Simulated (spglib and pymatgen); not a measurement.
YMgAu in P-62m

Space group P-62m (No. 189); a = b = 7.5755 Å, c = 4.0941 Å, α = β = 90.00°, γ = 120.00°

```tsv
atom	site	symmetry	x	y	z
Y	3f	m2m	0.0000	0.5881	0.0000
Mg	3g	m2m	0.7546	0.7546	0.5000
Au	2d	-6..	0.3333	0.6667	0.5000
Au	1a	-62m	0.0000	0.0000	0.0000
```

**Question.** List all atoms of the conventional cell.

**Answer.** 9 atoms, in fractional coordinates:

```tsv
atom	x	y	z
Y	0.0000	0.5881	0.0000
Y	0.4119	0.4119	0.0000
Y	0.5881	0.0000	0.0000
Mg	0.0000	0.2454	0.5000
Mg	0.2454	0.0000	0.5000
Mg	0.7546	0.7546	0.5000
Au	0.3333	0.6667	0.5000
Au	0.6667	0.3333	0.5000
Au	0.0000	0.0000	0.0000
```

Structure: Materials Project mp-1205750, relaxed with DFT. Analysis: spglib and pymatgen, 0.01 Å.
